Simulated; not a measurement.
Step by step: formation energy of the neutral V_O in SrMoO3 (cubic perovskite, Pm-3m)

This concerns the formation energy of the neutral V_O in SrMoO3 (cubic perovskite, Pm-3m). Reaction: 8 SrMoO3 (cubic perovskite) → cell A + 1/2 O2 (gas).

A: a supercell of 40 sites of SrMoO3 (cubic perovskite, Pm-3m) with one empty O site amid 2 Mo; partly filled levels (a metallic host or states in the gap) with PBE; spin state with PBE: run without spin.

The program with PAW potentials; structures come from PBE relaxations, nuclei static, no net charge. The program runs with its default PAW set. Other levels take these structures. The lattices are those relaxed with PBE, so at other levels the solids can be strained. Larger cells are relaxed from a start prepared with the learned potential CHGNet, on a coarser mesh till forces fall under 0.03 eV/Å, which some starts already meet. The PAW files were made for PBE and serve at the other functionals too. Space groups of crystals are read within 0.01 Å. The d electrons get no Hubbard U. Mesh and cell size may move defect energies by 0.1 eV or more. The value holds for the reservoirs listed; other chemical potentials shift it. The ideal host is held by its symmetry; this phase can be unstable at 0 K, and cells of lower symmetry may take up part of its distortion.

Total energies of the cells in eV, at zero smearing width. They compare only within one column; the weights balance every element.

```tsv
cell	atoms	weight	PBEsol
A: SrMoO3:V_O	39	+1	-80052.08918
SrMoO3 (cubic perovskite)	40	−1	-80615.51967
O2 (gas)	2	+1/2	-1116.56354
```

PBEsol: (-80052.08918) − (-80615.51967) + 1/2 × (-1116.56354) = 5.149 eV.
